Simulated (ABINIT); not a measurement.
A self-consistent single point of CdTe (R3m, 2 atoms in the cell) with ABINIT.

Level of theory: PBE, PAW (JTH v2.0 PBE PAW) (plane waves; ABINIT 10.0.3).

The change in words: lattice scaled by 0.98; ecut: 544 eV → 1088 eV; pawecutdg: 1088 eV → 2177 eV. Reference geometry:
```yaml
crystal:
  lattice:
    - [0.00000, 3.24972, 3.24972]
    - [3.24972, 0.00000, 3.24972]
    - [3.24972, 3.24972, 0.00000]
  atoms:
    - { symbol: Cd, position: [0.00444, 0.00444, 0.00444] }
    - { symbol: Te, position: [0.25000, 0.25000, 0.25000] }
```

Reference input (self-consistent single point, DFT, PBE, plane waves, PAW (JTH v2.0 PBE PAW)): pseudos = [Cd.GGA_PBE-JTH.xml, Te.GGA_PBE-JTH.xml]; ecut = 544 eV; pawecutdg = 1088 eV; occopt = 3; tsmear = 0.05 eV; ngkpt = 3 3 3; nshiftk = 1; shiftk = 0 0 0; potentials = JTH v2.0 PBE PAW; nband = 14; kptopt = 1; nstep = 50. This run's input differs from it in these lines:

```diff
@@ -5,5 +5,5 @@
 rprim
-         0.0000000000    6.1410807817    6.1410807817
-         6.1410807817    0.0000000000    6.1410807817
-         6.1410807817    6.1410807817    0.0000000000
+        -0.0000000000    6.0182599220    6.0182599220
+         6.0182599220   -0.0000000000    6.0182599220
+         6.0182599220    6.0182599220   -0.0000000000
 natom 2
@@ -15,4 +15,4 @@
          0.2500000000    0.2500000000    0.2500000000
-ecut 544 eV
-pawecutdg 1088 eV
+ecut 1088 eV
+pawecutdg 2177 eV
 occopt 3
```

Log, with long lists cut:

```
--- !BeginCycle
solver: {iscf: 17, nstep: 50, nline: 4, wfoptalg: 10, }
tolerances: {tolvrs: 1.00E-12, }
...

     iter   Etot(hartree)      deltaE(h)  residm     nres2
 ETOT  1  -55.783778763364    -5.578E+01 1.954E-01 1.068E+01
 ETOT  2  -55.892900715958    -1.091E-01 1.041E-01 3.594E+00
 ETOT  3  -55.910231770618    -1.733E-02 1.542E-01 4.154E+03
 ETOT  4  -55.891401064679     1.883E-02 1.006E-01 3.866E-01
 ETOT  5  -55.891983501316    -5.824E-04 1.464E-01 3.137E-01
   [... 41 lines left out ...]
 ETOT 47  -55.891667089464     3.472E-05 4.173E-06 2.728E-01
 ETOT 48  -55.891914655984    -2.476E-04 2.758E-04 2.904E-01
 ETOT 49  -55.894033174887    -2.119E-03 1.055E-03 3.821E+02
 ETOT 50  -55.891905295243     2.128E-03 1.363E-04 2.905E-01

 Cartesian components of stress tensor (hartree/bohr^3)
  sigma(1 1)= -2.67315519E-04  sigma(3 2)= -2.18996411E-05
  sigma(2 2)= -2.67315519E-04  sigma(3 1)= -2.18996411E-05
  sigma(3 3)= -2.67315519E-04  sigma(2 1)= -2.18996411E-05
 scprqt:  WARNING -
  nstep=   50 was not enough SCF cycles to converge;
  density residual=  2.905E-01 exceeds tolvrs=  1.000E-12

 ----iterations are completed or convergence reached----

 reduced coordinates (array xred) for    2 atoms
       0.004442000000      0.004442000000      0.004442000000
       0.250000000000      0.250000000000      0.250000000000
   [... lines left out ...]
 Fermi (or HOMO) energy (hartree) =  -0.07027   Average Vxc (hartree)=  -0.31563
   [... lines left out ...]
 Eigenvalues (hartree) for nkpt=   6  k points:
 prteigrs : prtvol=0 or 1, do not print more k-points.

--- !EnergyTerms
kinetic             :  1.53086796227088E+01
hartree             :  1.55423553747301E+01
xc                  : -7.37325183612134E+00
Ewald energy        : -3.90760221346990E+01
psp_core            :  5.61517776238144E+00
local_psp           : -4.57386649592276E+01
internal            : -5.59934822374488E+01
'-kT*entropy'       : -7.28956970853324E-07
total_energy        : -5.59934829664058E+01
total_energy_eV     : -1.52366015865724E+03
...

-Cartesian components of stress tensor (GPa)         [Pressure=  7.8647E+00 GPa]
- sigma(1 1)= -7.86469276E+00  sigma(3 2)= -6.44309578E-01
- sigma(2 2)= -7.86469276E+00  sigma(3 1)= -6.44309578E-01
- sigma(3 3)= -7.86469276E+00  sigma(2 1)= -6.44309578E-01

 Calculation completed.
```

The run ended unconverged after 50 iterations. 

The starting cell has typed, rounded lattice constants, without a prior relaxation at this level. Its lattice was rescaled by up to half a per cent. One atom was moved a little off its site on purpose. For this run, on top of that: lattice scaled by 0.98.

These are the values that this program gave, and no reference: the one-centre exchange-correlation terms come from a truncated expansion.

Cost on one core of a shared machine: roughly 60 s.
